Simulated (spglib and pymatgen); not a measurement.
## LuIn in P4/mmm

Space group P4/mmm (No. 123); a = 3.4415 Å, b = 3.4415 Å, c = 4.1625 Å, α = 90.00°, β = 90.00°, γ = 90.00°

```csv
atom,site,symmetry,x,y,z
Lu,1a,4/mmm,0.0000,0.0000,0.0000
In,1d,4/mmm,0.5000,0.5000,0.5000
```

In a 2×2×2 supercell of the conventional cell, repeated periodically, the Lu atom at (0.0000, 0.0000, 0.0000) of the first cell is replaced by Sc; no atom relaxes.

Q: What space group results, and how do the sites split?

A: Tetragonal, point group 4/mmm (order 16, from 16), Pearson symbol tP16. (No energy is implied.) Sites in one of the equivalent settings:

Space group P4/mmm (No. 123); a = 6.8831 Å, b = 6.8831 Å, c = 8.3250 Å, α = 90.00°, β = 90.00°, γ = 90.00°

| atom | site | symmetry | x | y | z |
|---|---|---|---|---|---|
| Sc | 1a | 4/mmm | 0.0000 | 0.0000 | 0.0000 |
| Lu | 1b | 4/mmm | 0.0000 | 0.0000 | 0.5000 |
| Lu | 2f | mmm. | 0.0000 | 0.5000 | 0.0000 |
| Lu | 2e | mmm. | 0.0000 | 0.5000 | 0.5000 |
| Lu | 1c | 4/mmm | 0.5000 | 0.5000 | 0.0000 |
| Lu | 1d | 4/mmm | 0.5000 | 0.5000 | 0.5000 |
| In | 8r | ..m | 0.2500 | 0.2500 | 0.2500 |

Structure: Materials Project mp-1207089, relaxed with DFT. Analysis: spglib and pymatgen, 0.01 Å.
